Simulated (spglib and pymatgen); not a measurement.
# YbMn$_{4}$(CuO$_{4}$)$_{3}$: a form to analyse

An unreduced description of a crystal follows.

```
CELL_PARAMETERS angstrom
      7.07389    -0.94134     1.85152
      3.85892    10.36735     5.20584
     -0.84685    -7.30798    -0.48002
ATOMIC_POSITIONS crystal
  Cu 0.86583 0.21278 0.88523
  Cu 0.36583 0.21278 0.38523
  Cu 0.86583 0.21278 0.38523
  Mn 0.86583 0.71278 0.38523
  Mn 0.36583 0.71278 0.38523
  Mn 0.36583 0.71278 0.88523
  Mn 0.86583 0.71278 0.88523
  O  0.53663 0.87118 0.67996
  O  0.19503 0.55438 0.70476
  O  0.19503 0.55438 0.09050
  O  0.05870 0.21278 0.71443
  O  0.67296 0.21278 0.05603
  O  0.67296 0.21278 0.71443
  O  0.22950 0.82704 0.80662
  O  0.88790 0.82704 0.80662
  O  0.84376 0.59852 0.96384
  O  0.05870 0.21278 0.05603
  O  0.53663 0.87118 0.06570
  O  0.50216 0.59852 0.96384
  Yb 0.36583 0.21278 0.88523
```

Problem. Determine the space group and list the independent atoms.

Solution. Cubic, point group m-3, Pearson symbol cI40; the primitive cell holds 20 atoms. Sites, in one of the equivalent choices of origin:

Space group Im-3 (No. 204); a = b = c = 7.373 Å, α = β = γ = 90.00°

```
atom  site  symmetry       x       y       z
----  ----  --------  ------  ------  ------
Yb      2a      m-3.  0.0000  0.0000  0.0000
Mn      8c      .-3.  0.2500  0.2500  0.2500
Cu      6b     mmm..  0.0000  0.0000  0.5000
O      24g       m..  0.0000  0.1708  0.3071
```

Structure: Materials Project mp-559944, relaxed with DFT. (spglib and pymatgen; tolerance 0.01 Å.)
